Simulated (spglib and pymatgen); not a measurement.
Co(TePd)$_{2}$ in Ibam

Space group Ibam (No. 72); a = 6.2986 Å, b = 11.1508 Å, c = 5.2159 Å, α = 90.00°, β = 90.00°, γ = 90.00°

```
atom  site  symmetry       x       y       z
----  ----  --------  ------  ------  ------
Co      4a       222  0.0000  0.0000  0.2500
Te      8j       ..m  0.2154  0.1421  0.0000
Pd      8j       ..m  0.1310  0.3934  0.0000
```

In the conventional cell, repeated periodically, the Co atom at (0.0000, 0.0000, 0.2500) of the first cell is removed; no atom relaxes.

**Question.** Give the symmetry of the changed crystal and its independent sites.

**Answer.** Orthorhombic, point group 222 (order 4, from 8), Pearson symbol oP19. Geometry alone; nothing is said of energy. Sites in one of the equivalent settings:

Space group P222 (No. 16); a = 5.216 Å, b = 6.299 Å, c = 11.151 Å, α = 90.00°, β = 90.00°, γ = 90.00°

| atom | site | symmetry | x | y | z |
|---|---|---|---|---|---|
| Co | 1b | 222 | 0.5000 | 0.0000 | 0.0000 |
| Te | 4u | 1 | 0.7500 | 0.2154 | 0.1421 |
| Te | 4u | 1 | 0.2500 | 0.2846 | 0.3579 |
| Pd | 4u | 1 | 0.2500 | 0.1310 | 0.6066 |
| Pd | 4u | 1 | 0.2500 | 0.3690 | 0.1066 |
| Co | 1g | 222 | 0.0000 | 0.5000 | 0.5000 |
| Co | 1h | 222 | 0.5000 | 0.5000 | 0.5000 |

Structure: Materials Project mp-12465, relaxed with DFT. (spglib and pymatgen; tolerance 0.01 Å.)
